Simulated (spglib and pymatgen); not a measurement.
BaSO4: one structure

```yaml
crystal:
  lattice:
    - [6.28511, 0.00000, 0.00000]
    - [0.00000, 7.07576, 0.00000]
    - [0.00000, 0.00000, 8.00693]
  atoms:
    - { symbol: Ba, position: [0.78129, 0.91663, 0.36526] }
    - { symbol: Ba, position: [0.71871, 0.08337, 0.86526] }
    - { symbol: Ba, position: [0.28129, 0.58337, 0.63474] }
    - { symbol: Ba, position: [0.21871, 0.41663, 0.13474] }
    - { symbol: S, position: [0.74378, 0.41418, 0.37701] }
    - { symbol: S, position: [0.75622, 0.58582, 0.87701] }
    - { symbol: S, position: [0.24378, 0.08582, 0.62299] }
    - { symbol: S, position: [0.25622, 0.91418, 0.12299] }
    - { symbol: O, position: [0.70143, 0.28830, 0.52058] }
    - { symbol: O, position: [0.79857, 0.71170, 0.02058] }
    - { symbol: O, position: [0.20143, 0.21170, 0.47942] }
    - { symbol: O, position: [0.29857, 0.78830, 0.97942] }
    - { symbol: O, position: [0.78967, 0.29848, 0.22516] }
    - { symbol: O, position: [0.71033, 0.70152, 0.72516] }
    - { symbol: O, position: [0.28967, 0.20152, 0.77484] }
    - { symbol: O, position: [0.21033, 0.79848, 0.27484] }
    - { symbol: O, position: [0.43087, 0.95832, 0.59370] }
    - { symbol: O, position: [0.06913, 0.04168, 0.09370] }
    - { symbol: O, position: [0.93087, 0.54168, 0.40630] }
    - { symbol: O, position: [0.56913, 0.45832, 0.90630] }
    - { symbol: O, position: [0.55332, 0.53938, 0.34750] }
    - { symbol: O, position: [0.94668, 0.46062, 0.84750] }
    - { symbol: O, position: [0.05332, 0.96062, 0.65250] }
    - { symbol: O, position: [0.44668, 0.03938, 0.15250] }
```

Convert this structure to an XYZ file.


```xyz
24
Lattice="6.2851 0.0000 0.0000 0.0000 7.0758 0.0000 0.0000 0.0000 8.0069" Properties=species:S:1:pos:R:3 pbc="T T T"
Ba     4.9105     6.4859     2.9246
Ba     4.5172     0.5899     6.9281
Ba     1.7679     4.1278     5.0823
Ba     1.3746     2.9480     1.0789
S      4.6747     2.9306     3.0187
S      4.7529     4.1451     7.0222
S      1.5322     0.6072     4.9882
S      1.6104     6.4685     0.9848
O      4.4086     2.0399     4.1682
O      5.0191     5.0358     0.1648
O      1.2660     1.4979     3.8387
O      1.8765     5.5778     7.8421
O      4.9632     2.1120     1.8028
O      4.4645     4.9638     5.8063
O      1.8206     1.4259     6.2041
O      1.3219     5.6499     2.2006
O      2.7081     6.7808     4.7537
O      0.4345     0.2949     0.7502
O      5.8506     3.8328     3.2532
O      3.5770     3.2430     7.2567
O      3.4777     3.8165     2.7824
O      5.9500     3.2592     6.7859
O      0.3351     6.7971     5.2245
O      2.8074     0.2786     1.2211
```

Structure: Materials Project mp-1190568, relaxed with DFT. By spglib and pymatgen, symprec 0.01 Å.
